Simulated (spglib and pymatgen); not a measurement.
An unreduced description of a crystal follows.

```xyz
6
Lattice="-6.5485 -0.9722 -3.0232 -0.0909 4.8925 4.6971 2.8368 4.0956 1.6600" Properties=species:S:1:pos:R:3 pbc="T T T"
Pd    -0.5798     3.6877     2.7349
Pd    -2.8655     2.6913     0.7930
Sc    -5.2137     4.1617     1.1778
Sc    -4.7801     1.2450    -0.6732
Zn    -1.6772     0.7432    -0.5846
Zn    -0.2588     2.7911     0.2454
```

Q: What is the symmetry of this crystal? Give space group, standard cell and sites.

A: Orthorhombic, point group mmm, Pearson symbol oS12; the primitive cell holds 6 atoms. Sites, in one of the equivalent choices of origin:

Space group Cmcm (No. 63); a = 4.293 Å, b = 9.118 Å, c = 5.251 Å, α = 90.00°, β = 90.00°, γ = 90.00°

```csv
atom,site,symmetry,x,y,z
Sc,4c,m2m,0.0000,0.7068,0.2500
Zn,4a,2/m..,0.0000,0.0000,0.0000
Pd,4c,m2m,0.0000,0.4035,0.2500
```

Structure: Materials Project mp-1071720, relaxed with DFT. (spglib and pymatgen; tolerance 0.01 Å.)
